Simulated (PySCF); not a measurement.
Gas-phase reaction: GeCl₄ + Ge₃H₈ + 4 Cl ⇌ 4 GeH₂Cl₂

Computed with PySCF and rigid-rotor harmonic-oscillator thermochemistry at 1 bar. † marks an energy on the PBE0/def2-TZVP geometry and frequencies; other levels use their own. MP2 and CCSD(T) freeze the core. 6-31G* has spherical d functions here. Open shells (unrestricted): Cl (multiplicity 2, electronic degeneracy 6); the rest are closed-shell singlets. Spin-orbit splitting is ignored; it lowers the true energy and changes the entropy of Cl. Ge: all electrons, no relativistic terms. MP2 isn't extrapolated to the basis-set limit; its ΔH°(298 K) is -983.7 kJ in def2-SVP and -1080.5 kJ in def2-TZVPP. CCSD(T) isn't extrapolated to the basis-set limit. The harmonic model lacks anharmonicity and excited electronic states, which grow with temperature; levels with a mode under 35 cm⁻¹ are left out. Internal rotation in Ge₃H₈ is treated as a harmonic vibration of one conformer, which makes the entropy rough.

```tsv
level	ΔE electronic, kJ	ΔH°(298 K), kJ	ΔS°(298 K), J/K	ΔG°(600 K), kJ
BLYP/def2-TZVP†	-1019	-1014	-205	-887
CCSD(T)/def2-SVP†	-942	-937	-205	-810
HF/6-31G*	-763	-755	-203	-630
M06-2X/def2-TZVP†	-1117	-1112	-205	-985
MP2/def2-TZVPP†	-1085	-1080	-205	-954
PBE0/def2-QZVP†	-1062	-1057	-205	-930
PBE0/def2-TZVP	-1061	-1056	-205	-929
r2SCAN/def2-TZVP†	-1071	-1066	-205	-940
ωB97M-V/def2-TZVP†	-1079	-1074	-205	-947
```
ΔH° is lowest at M06-2X/def2-TZVP† and highest at HF/6-31G*. No reference value is set beside these.
